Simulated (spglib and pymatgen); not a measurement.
## Rb(CoSe)₂: one structure

```
CELL_PARAMETERS angstrom
     -1.95871     1.95871     6.97611
      1.95871    -1.95871     6.97611
      1.95871     1.95871    -6.97611
ATOMIC_POSITIONS crystal
  Rb 0.00000 0.00000 0.00000
  Co 0.75000 0.25000 0.50000
  Co 0.25000 0.75000 0.50000
  Se 0.34408 0.34408 0.00000
  Se 0.65592 0.65592 0.00000
```

**Question.** Convert this structure to an XYZ file.

**Answer.** 
```xyz
5
Lattice="-1.9587 1.9587 6.9761 1.9587 -1.9587 6.9761 1.9587 1.9587 -6.9761" Properties=species:S:1:pos:R:3 pbc="T T T"
Rb     0.0000     0.0000     0.0000
Co     0.0000     1.9587     3.4881
Co     1.9587     0.0000     3.4881
Se     0.0000     0.0000     4.8007
Se     0.0000     0.0000     9.1515
```

Coordinates from mp-570091 of the Materials Project (computed, not measured). Analysis: spglib and pymatgen, 0.01 Å.
